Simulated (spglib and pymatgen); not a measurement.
**MgMoH$_{2}$O$_{5}$: a form to analyse**

Space group P-1 (No. 2); a = 5.6402 Å, b = 5.8043 Å, c = 6.8788 Å, α = 100.65°, β = 95.14°, γ = 106.13°

| atom | site | symmetry | x | y | z |
|---|---|---|---|---|---|
| Mg | 2i | 1 | 0.3588 | 0.2934 | 0.8072 |
| H | 2i | 1 | 0.0782 | 0.5948 | 0.1884 |
| H | 2i | 1 | 0.8729 | 0.3502 | 0.1958 |
| Mo | 2i | 1 | 0.2541 | 0.1202 | 0.2517 |
| O | 2i | 1 | 0.3798 | 0.3599 | 0.1239 |
| O | 2i | 1 | 0.3556 | 0.8627 | 0.1715 |
| O | 2i | 1 | 0.3558 | 0.2312 | 0.5057 |
| O | 2i | 1 | 0.9228 | 0.0304 | 0.2071 |
| O | 2i | 1 | 0.0902 | 0.4720 | 0.7823 |

**Question.** List the spots of the zero-order Laue zone for the beam along [100].

**Answer.** one of each Friedel pair, out to 0.54 1/Å (kinematic intensities, thin crystal, no double diffraction; above 0.5 % of the strongest):

```json
[
 {"hkl": "001", "g (1/Å)": "0.150", "d (Å)": "6.685", "I (%)": "7.0"},
 {"hkl": "010", "g (1/Å)": "0.184", "d (Å)": "5.440", "I (%)": "17"},
 {"hkl": "0 1 -1", "g (1/Å)": "0.210", "d (Å)": "4.761", "I (%)": "0.8"},
 {"hkl": "011", "g (1/Å)": "0.261", "d (Å)": "3.829", "I (%)": "6.4"},
 {"hkl": "002", "g (1/Å)": "0.299", "d (Å)": "3.342", "I (%)": "100"},
 {"hkl": "0 1 -2", "g (1/Å)": "0.315", "d (Å)": "3.175", "I (%)": "22"},
 {"hkl": "0 2 -1", "g (1/Å)": "0.365", "d (Å)": "2.738", "I (%)": "34"},
 {"hkl": "012", "g (1/Å)": "0.384", "d (Å)": "2.605", "I (%)": "4.9"},
 {"hkl": "0 2 -2", "g (1/Å)": "0.420", "d (Å)": "2.381", "I (%)": "14"},
 {"hkl": "021", "g (1/Å)": "0.426", "d (Å)": "2.346", "I (%)": "10"},
 {"hkl": "0 1 -3", "g (1/Å)": "0.446", "d (Å)": "2.241", "I (%)": "2.1"},
 {"hkl": "003", "g (1/Å)": "0.449", "d (Å)": "2.228", "I (%)": "40"},
 {"hkl": "0 2 -3", "g (1/Å)": "0.514", "d (Å)": "1.945", "I (%)": "19"},
 {"hkl": "013", "g (1/Å)": "0.521", "d (Å)": "1.920", "I (%)": "2.6"},
 {"hkl": "022", "g (1/Å)": "0.522", "d (Å)": "1.914", "I (%)": "0.8"},
 {"hkl": "0 3 -1", "g (1/Å)": "0.539", "d (Å)": "1.856", "I (%)": "20"}
]
```

Coordinates from mp-24620 of the Materials Project (computed, not measured). Worked out with spglib and pymatgen to 0.01 Å.
